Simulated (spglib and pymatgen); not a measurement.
Space group I-42m (No. 121); a = 5.9234 Å, b = 5.9234 Å, c = 11.8668 Å, α = 90.00°, β = 90.00°, γ = 90.00°

```
atom  site  symmetry       x       y       z
----  ----  --------  ------  ------  ------
Cd      4d      -4..  0.0000  0.5000  0.2500
Ga      2b      -42m  0.0000  0.0000  0.5000
Cu      2a      -42m  0.0000  0.0000  0.0000
Se      8i       ..m  0.2496  0.2496  0.3896
```

Generate every atomic position in the conventional cell.

16 atoms, in fractional coordinates:

```json
[
 {"atom": "Cd", "x": "0.0000", "y": "0.5000", "z": "0.2500"},
 {"atom": "Cd", "x": "0.0000", "y": "0.5000", "z": "0.7500"},
 {"atom": "Cd", "x": "0.5000", "y": "0.0000", "z": "0.2500"},
 {"atom": "Cd", "x": "0.5000", "y": "0.0000", "z": "0.7500"},
 {"atom": "Ga", "x": "0.0000", "y": "0.0000", "z": "0.5000"},
 {"atom": "Ga", "x": "0.5000", "y": "0.5000", "z": "0.0000"},
 {"atom": "Cu", "x": "0.0000", "y": "0.0000", "z": "0.0000"},
 {"atom": "Cu", "x": "0.5000", "y": "0.5000", "z": "0.5000"},
 {"atom": "Se", "x": "0.2496", "y": "0.2496", "z": "0.3896"},
 {"atom": "Se", "x": "0.2496", "y": "0.7504", "z": "0.6104"},
 {"atom": "Se", "x": "0.2504", "y": "0.2504", "z": "0.8896"},
 {"atom": "Se", "x": "0.2504", "y": "0.7496", "z": "0.1104"},
 {"atom": "Se", "x": "0.7496", "y": "0.2504", "z": "0.1104"},
 {"atom": "Se", "x": "0.7496", "y": "0.7496", "z": "0.8896"},
 {"atom": "Se", "x": "0.7504", "y": "0.2496", "z": "0.6104"},
 {"atom": "Se", "x": "0.7504", "y": "0.7504", "z": "0.3896"}
]
```

The structure is the DFT-relaxed one (GGA, GGA+U or r2SCAN) of Materials Project entry mp-1227001. Analysis: spglib and pymatgen, 0.01 Å.
